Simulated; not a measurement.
# Se on Rh(111): change of the work function

Aim: the work function of Rh(111) at several coverages of Se (fcc site), and the dipole that each adsorbate carries.

Calculated with an electronic-structure code; plane-wave DFT, PBE, built-in PAW.

**1. Starting point**

The cell holds 4 atoms: 4 Rh. Cell: a = 2.687 Å, b = 2.687 Å, c = 24.582 Å, α = 90.0°, β = 90.0°, γ = 60.0°. Vacuum lies along c.

**2. The clean slab**

The bare slab comes first, as the zero from which every change is counted. The two lowest layers are held at bulk places and the upper ones relax. The dipole correction removes the false field that a one-sided slab makes across the periodic vacuum, so each face gets a flat vacuum level of its own.

input.yaml reads:

```yaml
crystal:
  lattice:
    - [2.6870057685, 0.0, 0.0]
    - [1.3435028843, 2.3270152556, 0.0]
    - [0.0, 0.0, 24.5817930688]
  atoms:
    - { symbol: Rh, position: [0.0, 0.0, 0.3661246344] }
    - { symbol: Rh, position: [0.3333333333, 0.3333333333, 0.4553748781] }
    - { symbol: Rh, position: [0.6666666667, 0.6666666667, 0.5446251219] }
    - { symbol: Rh, position: [0.0, 0.0, 0.6338753656] }
kpoints:
  mp_grid: { grid: [12, 12, 1] }
hamiltonian:
  xc: pbe
scf:
  occupations: { method: fermi_dirac, width: 0.1 }
  convergence: { dr2_threshold: 1.0e-08 }
efield:
  axis: 3
  dipole_correction: true
  ramp_position: 0.97
  ramp_width: 0.06
relax:
  f_tol: 0.02
  max_steps: 60
  constraints: [{ sites: [0, 1] }]
output:
  write_potential: true
  write_density: true
  volumetric_format: npy
```

Launch:

```console
$ dft run input.yaml --threads 4 --pin off --max-ram 16384MiB --backend cpu --events-out ev --progress --plain --runs-dir out
```

Numbers of over 12 decimals in the logs are rounded to 6 here.

Output:

```text
Engine: dft, aarch64-unknown-linux-gnu
Pseudopotentials: kind: paw
Pseudopotential: Rh, paw, valence charge 17, recommended cutoff 420 eV (normal), Rh.paw
Functional definition: PBE
  parameter kappa = 0.804
  parameter beta = 0.066725
  exchange = pbe_x(kappa = kappa, mu = beta*pi^2/3)
  correlation = pbe_c(beta = beta)
Crystal: 4 atoms, lattice volume = 153.703 Å³
Basis set: ecut = 420 eV, 3065 PW (Γ), exchange–correlation on 36×36×360 points (8 copies of the dense FFT grid, shifted against one another)
Bands: 41, of which v1, the nominal top of the filled ones, is band 34 counted from 1 (33 counted from 0)
Symmetry: 6 space group operations
k-points: 19 of 144 (time reversal used)
Non-local potential: Rh, projectors of the file, l = 0: 3, l = 1: 2, l = 2: 2, l = 3: 1
PAW form: soft (Blöchl's): semilocal exchange-correlation on the pseudo side does not see the compensation charge
PAW one-centre angular grid: Rh, 590 points (default); XC on 64 Gauss nodes
Initial density: superposition of atomic densities (neutral atoms: chi_scale 0, normalization atom), corrected by the library's trained network
Initial wavefunctions: pseudopotential atomic-orbital guess
Functional: x = pbe(κ = 0.804, μ = 0.219515), c = pbe(β = 0.066725)
SCF iter   1: F=—  HF=-25610.048058 eV  |F-HF|=—  |Δ(HF+E_count)|=         —  Δρ=3.00e-3  dr2=7.23e-3  ethr=1.77e-3  p=-0.000 e·Å  D=-1.92e-14 V/Å  ΔV_dip=0.00 eV  dr2_dipole=1.99e-7  V_vac-E_F(+/−)=4.98/4.98 eV  ⟨swp⟩=8.3  Hψ=3723  notcnv=0  defer=3
efield: sawtooth ramp at fractional position 0.9700 (set: `efield.ramp_position`, or a place that a band, a saddle search or an elastic batch's reference lends), width 0.0600; the density the first Hamiltonian is built on has a dipole p = -0.000 e·Å; the dipole correction subtracts the counter field D = -1.92e-14 V/Å, which shifts the + side's vacuum level by +0.00 eV against the − side's; the planar-averaged density in the ramp window peaks in size at 3.7e-6 e/Å³
preconditioner: auto → LDOS  [metal: Δε(μ)=0.005 eV  Ē_g=5.586 eV  σ=0.100 eV  W_gap=0.01  n_scr=18 (ndim 8)  ℏωp=18.0 eV  f_vac=0.588  D(μ)=6.30/eV (n_scr^D=38)  β→1.0]
SCF iter   2: F=—  HF=-25610.050255 eV  |F-HF|=—  |Δ(HF+E_count)|=   2.20e-3  Δρ=1.42e-3  dr2=2.83e-3  ethr=1.06e-5  p=0.000 e·Å  D=2.16e-5 V/Å  ΔV_dip=-0.00 eV  dr2_dipole=2.84e-7  V_vac-E_F(+/−)=5.18/5.18 eV  ⟨swp⟩=3.2  Hψ=1977  notcnv=0  defer=5
SCF iter   3: F=—  HF=-25610.049790 eV  |F-HF|=—  |Δ(HF+E_count)|=   4.66e-4  Δρ=6.39e-4  dr2=1.01e-3  ethr=4.16e-6  p=0.000 e·Å  D=7.89e-6 V/Å  ΔV_dip=-0.00 eV  dr2_dipole=2.56e-8  V_vac-E_F(+/−)=5.16/5.16 eV  ⟨swp⟩=3.1  Hψ=1662  notcnv=0  defer=5
SCF iter   4: F=—  HF=-25610.049607 eV  |F-HF|=—  |Δ(HF+E_count)|=   1.82e-4  Δρ=2.42e-4  dr2=8.22e-5  ethr=1.49e-6  p=0.000 e·Å  D=4.71e-6 V/Å  ΔV_dip=-0.00 eV  dr2_dipole=6.13e-10  V_vac-E_F(+/−)=5.17/5.17 eV  ⟨swp⟩=2.0  Hψ=1119  notcnv=0  defer=5
SCF iter   5: F=—  HF=-25610.049591 eV  |F-HF|=—  |Δ(HF+E_count)|=   1.68e-5  Δρ=6.97e-5  dr2=8.06e-6  ethr=1.21e-7  p=0.000 e·Å  D=3.22e-6 V/Å  ΔV_dip=-0.00 eV  dr2_dipole=2.45e-10  V_vac-E_F(+/−)=5.17/5.17 eV  ⟨swp⟩=2.5  Hψ=1423  notcnv=0  defer=5
SCF iter   6: F=—  HF=-25610.049590 eV  |F-HF|=—  |Δ(HF+E_count)|=   6.64e-7  Δρ=1.34e-5  dr2=5.18e-7  ethr=1.18e-8  p=0.000 e·Å  D=1.21e-6 V/Å  ΔV_dip=-0.00 eV  dr2_dipole=9.29e-12  V_vac-E_F(+/−)=5.17/5.17 eV  ⟨swp⟩=2.1  Hψ=1270  notcnv=0  defer=5
SCF iter   7: F=—  HF=-25610.049590 eV  |F-HF|=—  |Δ(HF+E_count)|=   2.79e-7  Δρ=5.14e-6  dr2=1.23e-7  ethr=7.62e-10  p=0.000 e·Å  D=5.79e-7 V/Å  ΔV_dip=-0.00 eV  dr2_dipole=1.73e-12  V_vac-E_F(+/−)=5.17/5.17 eV  ⟨swp⟩=3.3  Hψ=1732  notcnv=0  defer=5
SCF iter   8: F=—  HF=-25610.049590 eV  |F-HF|=—  |Δ(HF+E_count)|=   5.12e-8  Δρ=1.84e-6  dr2=1.43e-8  ethr=1.82e-10  p=0.000 e·Å  D=2.16e-7 V/Å  ΔV_dip=-0.00 eV  dr2_dipole=2.19e-13  V_vac-E_F(+/−)=5.17/5.17 eV  ⟨swp⟩=2.2  Hψ=975  notcnv=0  defer=5
SCF iter   9: F=-25610.049590 eV  HF=-25610.049590 eV  |F-HF|=2.91e-9  |Δ(HF+E_count)|=   5.47e-9  Δρ=5.56e-7  dr2=7.73e-10  ethr=1.47e-11  p=0.000 e·Å  D=8.59e-8 V/Å  ΔV_dip=-0.00 eV  dr2_dipole=7.15e-13  V_vac-E_F(+/−)=5.17/5.17 eV  ⟨swp⟩=9.8  Hψ=5462  notcnv=0
SCF 1 converged in 9 iterations: F = -25610.049590 eV  dr2 = 7.73e-10
  greatest PAW one-centre occupation: 1.000 electrons in one spin orbital (limit 2), on the Rh atom at site 2 (counted from 0), in its partial waves of l = 0
relax step   1: F+E_penalty+E_count = -25610.04959025 eV  Δ(F+E_penalty+E_count) = +0.000e0 eV  max|allowed force component| = 3.499e-2 eV/Å  Δτ_max = 0.0000 Å  (9 SCF iters, accepted)
Initial density: handed on by an earlier stage of this run
Initial wavefunctions: those handed on with the density
iter 1 solved again at ethr=2.02e-5 eV; its pass at ethr=3.10e-3 eV (dr2=1.37e-2 eV) is discarded
SCF iter   1: F=—  HF=-25610.049956 eV  |F-HF|=—  |Δ(HF+E_count)|=         —  Δρ=1.41e-3  dr2=1.32e-2  ethr=2.02e-5  p=-0.000 e·Å  D=-1.72e-8 V/Å  ΔV_dip=0.00 eV  dr2_dipole=4.55e-3  V_vac-E_F(+/−)=5.17/5.17 eV  ⟨swp⟩=1.3  Hψ=2099  notcnv=0  defer=5
efield: sawtooth ramp at fractional position 0.9700 (set: `efield.ramp_position`, or a place that a band, a saddle search or an elastic batch's reference lends), width 0.0600; the density the first Hamiltonian is built on has a dipole p = -0.000 e·Å; the dipole correction subtracts the counter field D = -1.72e-8 V/Å, which shifts the + side's vacuum level by +0.00 eV against the − side's; the planar-averaged density in the ramp window peaks in size at 1.1e-6 e/Å³
preconditioner: auto → LDOS  [metal: Δε(μ)=0.011 eV  Ē_g=5.583 eV  σ=0.100 eV  W_gap=0.03  n_scr=18 (ndim 8)  ℏωp=18.0 eV  f_vac=0.589  D(μ)=6.28/eV (n_scr^D=38)  β→1.0]
SCF iter   2: F=—  HF=-25610.049812 eV  |F-HF|=—  |Δ(HF+E_count)|=   1.45e-4  Δρ=5.73e-4  dr2=4.48e-4  ethr=1.95e-5  p=-0.000 e·Å  D=-7.30e-5 V/Å  ΔV_dip=0.00 eV  dr2_dipole=6.02e-5  V_vac-E_F(+/−)=5.17/5.17 eV  ⟨swp⟩=1.3  Hψ=785  notcnv=0  defer=5
SCF iter   3: F=—  HF=-25610.049720 eV  |F-HF|=—  |Δ(HF+E_count)|=   9.20e-5  Δρ=3.44e-4  dr2=2.78e-4  ethr=6.58e-7  p=0.000 e·Å  D=3.36e-4 V/Å  ΔV_dip=-0.01 eV  dr2_dipole=5.68e-5  V_vac-E_F(+/−)=5.16/5.17 eV  ⟨swp⟩=3.8  Hψ=1937  notcnv=0  defer=5
SCF iter   4: F=—  HF=-25610.049680 eV  |F-HF|=—  |Δ(HF+E_count)|=   4.00e-5  Δρ=4.06e-5  dr2=4.97e-6  ethr=4.09e-7  p=0.000 e·Å  D=1.14e-4 V/Å  ΔV_dip=-0.00 eV  dr2_dipole=1.06e-8  V_vac-E_F(+/−)=5.17/5.17 eV  ⟨swp⟩=2.0  Hψ=1120  notcnv=0  defer=5
SCF iter   5: F=—  HF=-25610.049673 eV  |F-HF|=—  |Δ(HF+E_count)|=   6.23e-6  Δρ=1.60e-5  dr2=7.23e-7  ethr=7.30e-9  p=0.000 e·Å  D=1.16e-4 V/Å  ΔV_dip=-0.00 eV  dr2_dipole=1.40e-8  V_vac-E_F(+/−)=5.17/5.17 eV  ⟨swp⟩=3.6  Hψ=1778  notcnv=0  defer=5
SCF iter   6: F=—  HF=-25610.049674 eV  |F-HF|=—  |Δ(HF+E_count)|=   4.90e-7  Δρ=5.88e-6  dr2=1.11e-7  ethr=1.06e-9  p=0.000 e·Å  D=1.19e-4 V/Å  ΔV_dip=-0.00 eV  dr2_dipole=8.70e-9  V_vac-E_F(+/−)=5.17/5.17 eV  ⟨swp⟩=2.1  Hψ=1053  notcnv=0  defer=5
SCF iter   7: F=-25610.049674 eV  HF=-25610.049674 eV  |F-HF|=3.74e-8  |Δ(HF+E_count)|=   1.26e-7  Δρ=1.67e-6  dr2=5.94e-9  ethr=1.47e-11  p=0.000 e·Å  D=1.18e-4 V/Å  ΔV_dip=-0.00 eV  dr2_dipole=2.05e-11  V_vac-E_F(+/−)=5.17/5.17 eV  ⟨swp⟩=8.8  Hψ=6148  notcnv=0
SCF 2 converged in 7 iterations: F = -25610.049674 eV  dr2 = 5.94e-9
relax step   2: F+E_penalty+E_count = -25610.04967410 eV  Δ(F+E_penalty+E_count) = -8.384e-5 eV  max|allowed force component| = 2.244e-2 eV/Å  Δτ_max = 0.0127 Å  (7 SCF iters, accepted)
SCF iter   1: F=—  HF=-25610.049763 eV  |F-HF|=—  |Δ(HF+E_count)|=         —  Δρ=5.17e-4  dr2=1.81e-3  ethr=2.64e-5  p=0.000 e·Å  D=1.18e-4 V/Å  ΔV_dip=-0.00 eV  dr2_dipole=6.21e-4  V_vac-E_F(+/−)=5.17/5.17 eV  ⟨swp⟩=2.1  Hψ=1238  notcnv=0  defer=5
efield: sawtooth ramp at fractional position 0.9700 (set: `efield.ramp_position`, or a place that a band, a saddle search or an elastic batch's reference lends), width 0.0600; the density the first Hamiltonian is built on has a dipole p = 0.000 e·Å; the dipole correction subtracts the counter field D = 1.18e-4 V/Å, which shifts the + side's vacuum level by -0.00 eV against the − side's; the planar-averaged density in the ramp window peaks in size at 9.0e-7 e/Å³
preconditioner: auto → LDOS  [metal: Δε(μ)=0.011 eV  Ē_g=5.578 eV  σ=0.100 eV  W_gap=0.03  n_scr=18 (ndim 8)  ℏωp=18.0 eV  f_vac=0.589  D(μ)=6.28/eV (n_scr^D=38)  β→1.0]
SCF iter   2: F=—  HF=-25610.049743 eV  |F-HF|=—  |Δ(HF+E_count)|=   2.08e-5  Δρ=1.96e-4  dr2=5.12e-5  ethr=2.66e-6  p=0.000 e·Å  D=1.57e-4 V/Å  ΔV_dip=-0.00 eV  dr2_dipole=7.88e-6  V_vac-E_F(+/−)=5.17/5.17 eV  ⟨swp⟩=1.2  Hψ=936  notcnv=0  defer=5
SCF iter   3: F=—  HF=-25610.049729 eV  |F-HF|=—  |Δ(HF+E_count)|=   1.37e-5  Δρ=1.13e-4  dr2=3.33e-5  ethr=7.53e-8  p=0.000 e·Å  D=2.72e-6 V/Å  ΔV_dip=-0.00 eV  dr2_dipole=7.51e-6  V_vac-E_F(+/−)=5.17/5.17 eV  ⟨swp⟩=3.4  Hψ=1737  notcnv=0  defer=5
SCF iter   4: F=—  HF=-25610.049724 eV  |F-HF|=—  |Δ(HF+E_count)|=   4.52e-6  Δρ=1.39e-5  dr2=6.45e-7  ethr=4.89e-8  p=0.000 e·Å  D=7.60e-5 V/Å  ΔV_dip=-0.00 eV  dr2_dipole=1.24e-8  V_vac-E_F(+/−)=5.17/5.17 eV  ⟨swp⟩=2.0  Hψ=1111  notcnv=0  defer=5
SCF iter   5: F=—  HF=-25610.049722 eV  |F-HF|=—  |Δ(HF+E_count)|=   2.95e-6  Δρ=5.64e-6  dr2=9.33e-8  ethr=9.48e-10  p=0.000 e·Å  D=7.48e-5 V/Å  ΔV_dip=-0.00 eV  dr2_dipole=3.73e-9  V_vac-E_F(+/−)=5.17/5.17 eV  ⟨swp⟩=3.6  Hψ=1645  notcnv=0  defer=5
SCF iter   6: F=—  HF=-25610.049722 eV  |F-HF|=—  |Δ(HF+E_count)|=   1.30e-7  Δρ=1.95e-6  dr2=1.17e-8  ethr=1.37e-10  p=0.000 e·Å  D=7.30e-5 V/Å  ΔV_dip=-0.00 eV  dr2_dipole=7.61e-10  V_vac-E_F(+/−)=5.17/5.17 eV  ⟨swp⟩=2.2  Hψ=1093  notcnv=0  defer=5
SCF iter   7: F=-25610.049722 eV  HF=-25610.049722 eV  |F-HF|=9.63e-9  |Δ(HF+E_count)|=   1.96e-8  Δρ=6.17e-7  dr2=1.05e-9  ethr=1.47e-11  p=0.000 e·Å  D=7.30e-5 V/Å  ΔV_dip=-0.00 eV  dr2_dipole=6.42e-13  V_vac-E_F(+/−)=5.17/5.17 eV  ⟨swp⟩=9.8  Hψ=5444  notcnv=0
SCF 3 converged in 7 iterations: F = -25610.049722 eV  dr2 = 1.05e-9
relax step   3: F+E_penalty+E_count = -25610.04972167 eV  Δ(F+E_penalty+E_count) = -4.757e-5 eV  max|allowed force component| = 3.975e-4 eV/Å  Δτ_max = 0.0047 Å  (7 SCF iters, accepted)
NSCF: frozen V_eff on 19 k-points
the band table was solved once a step of the walk had ended and its energy, with any forces and stress, was formed, with the checks that follow a solve (3909 applications of the Hamiltonian). They found nothing against the state; the energy, forces and stress were not computed again (output.eigenvalues in the input reference)
WARN: The output density's exchange-correlation potential varies sharply where the density is thin. Do not read a vacuum level from v_tot or v_xc, or from such a field of the output density. On a cell that repeats whose density bears no net charge and no dipole along the vacuum's axis use v_es (v_loc + v_h of the components); under efield.dipole_correction with no amplitude use v_es + v_field, which holds any externa [...]
SCF converged after 7 iterations
Free energy (F): -25610.049722 eV
Harris-Foulkes:  -25610.049722 eV  (|F-HF|=9.63e-9)
Internal energy: -25609.837670 eV  (E = F + TS)
E sigma→0 (E₀):  -25609.943696 eV
Entropy (-TS):   -0.212052 eV (-53.013 meV/atom)
Fermi energy:    4.706112 eV
Dipole field:    D = 0.000072 V/Å  (p = 0.000061 e·Å, saw-weighted, corrected)
Work function:   Φ+ = 5.1674 eV   Φ− = 5.1692 eV
Levels:          The Fermi level and band energies are counted from a zero that moves with the ramp; work functions are not
--- Per-component energies (eV) ---
  E_band       = -1526.571688
  E_kinetic    = 2290.090185
  E_local      = -122491.003598  (includes V_loc(G=0)·N_el)
  E_nonlocal   = 1421.302643
  E_hartree    = 59724.727791
  E_xc         = -884.908045
  E_vxc        = -1110.509521  (∫ρ·V_xc dr)
  E_paw        = -14348.611587  (= ΣΔE_a)
  E_vpaw       = -1085.912723  (= ΣTr[D̂ρ^β])
  E_aug_tail   = 0.003404  (compensation charges beyond the density's cutoff)
  E_efield     = 0.000000  (sawtooth field / dipole correction)
  E_vefield    = 0.000014  (∫n·V_field dr)
  E_ewald      = 48678.561538
  E_smearing   = -0.212052  (= −TS)
  E_closure    = -0.000000  (closes the sum)
  Σ components = -25610.049722   (vs F -25610.049722, Δ=0.00e0)
--- Forces (eV/Å), atoms counted from 1 ---
  atom   1  Rh    -0.00000000     0.00000000     0.03097946
  atom   2  Rh    -0.00000000    -0.00000000    -0.03084720
  atom   3  Rh    -0.00000000     0.00000000    -0.00039750
  atom   4  Rh     0.00000000    -0.00000000     0.00027289
  max |Σ_I F_I| component: 7.64e-6 eV/Å
--- Band table (eV; the first three rows and the last of 19) ---
  k-point 0: bands = [... 30 lower, 2.7526, 3.6994, 3.6994, 3.9980, 3.9980, 4.7099, 4.7099, 4.8205, ... 3 higher]
  k-point 1: bands = [... 30 lower, 2.5536, 3.5756, 3.5774, 3.8488, 4.0260, 4.1381, 4.5315, 4.7073, ... 3 higher]
  k-point 2: bands = [... 30 lower, 2.9651, 3.0842, 3.3252, 3.5013, 3.8110, 4.0323, 4.6964, 5.0882, ... 3 higher]
  k-point 18: bands = [... 30 lower, 3.6443, 3.6486, 4.5244, 4.8653, 4.9521, 4.9529, 11.6585, 11.8523, ... 3 higher]
--- Relaxed structure (3 steps of the walk, 3 accepted, 0 SCFs on fresh bases) ---
  F+E_penalty+E_count = -25610.04972167 eV   max|allowed force component| = 3.975e-4 eV/Å
  atoms:
    - { symbol: Rh, position: [0.0, 0.0, 0.3661246344] }
    - { symbol: Rh, position: [0.333333, 0.333333, 0.455375] }
    - { symbol: Rh, position: [0.666667, 0.666667, 0.544472] }
    - { symbol: Rh, position: [0, 0, 0.633551] }
```

Run time: 9 s. Hardware: 4 threads of Arm Neoverse V1, shared host; peak memory 0.46 GiB; 35 s of CPU time.

Relaxation path:

| step | energy less that of the first step (eV) | largest force component (eV/Å) |
| --- | --- | --- |
| 1 | 0.0000 | 0.0350 |
| 2 | -0.0001 | 0.0224 |
| 3 | -0.0001 | 0.0004 |

Forces are held to the 6 operations that the run works with; a distortion that breaks them can't arise in this run.

Final coordinates:

```xyz
4
Lattice="2.6870 0.0000 0.0000 1.3435 2.3270 0.0000 0.0000 0.0000 24.5818" Properties=species:S:1:pos:R:3
Rh    0.0000    0.0000    9.0000
Rh    1.3435    0.7757   11.1939
Rh    2.6870    1.5513   13.3841
Rh    0.0000    0.0000   15.5738
```

This step gave:

| Item | Value |
| --- | --- |
| energy at zero smearing | -25609.9437 eV |
| work function, upper face | 5.167 eV |
| dipole along the normal | 6.10e-5 e·Å |

Running mean over 2.194 Å of the planar mean; the ramp of the sawtooth is left out. Electron's electrostatic potential energy less the Fermi level against z:

| z (Å) | electron's electrostatic potential energy less the Fermi level (eV) |
| --- | --- |
| 3.5 | 5.17 |
| 4.0 | 5.17 |
| 4.5 | 5.17 |
| 5.0 | 5.16 |
| 5.5 | 5.15 |
| 6.0 | 5.10 |
| 6.5 | 4.90 |
| 7.0 | 4.16 |
| 7.5 | 0.989 |
| 8.0 | -5.57 |
| 8.5 | -11.0 |
| 9.0 | -12.7 |
| 9.5 | -13.0 |
| 10.0 | -13.1 |
| 10.5 | -13.1 |
| 11.0 | -13.2 |
| 11.5 | -13.3 |
| 12.0 | -13.3 |
| 12.5 | -13.3 |
| 13.0 | -13.3 |
| 13.5 | -13.2 |
| 14.0 | -13.2 |
| 14.5 | -13.1 |
| 15.0 | -13.0 |
| 15.5 | -12.8 |
| 16.0 | -11.5 |
| 16.5 | -6.58 |
| 17.0 | 0.143 |
| 17.5 | 3.93 |
| 18.0 | 4.85 |
| 18.5 | 5.08 |
| 19.0 | 5.14 |
| 19.5 | 5.16 |
| 20.0 | 5.17 |
| 20.5 | 5.17 |
| 21.0 | 5.17 |
| 21.5 | 5.17 |

The relaxation took 3 steps and lowered the energy by 1.3e-4 eV; the largest force on the free atoms ends at 4.0e-4 eV/Å.

The work function of the upper face is 5.17 eV.

[end of part 1 of 4]

[Logs are printed without paths, hosts, clocks, repeated set-up lines and the standing remarks that a program may print on its own settings, such as how far it seeks lower states.]

[Hosts, paths, dates, database ids (printed as entryN), source tags and the programs' standing remarks are cut or masked in the printed files.]

[Maps of the electrostatic potential energy from the program leave out the sawtooth potential of an applied field or a dipole correction, so their vacuum need not be flat; planar profiles and work functions include it.]
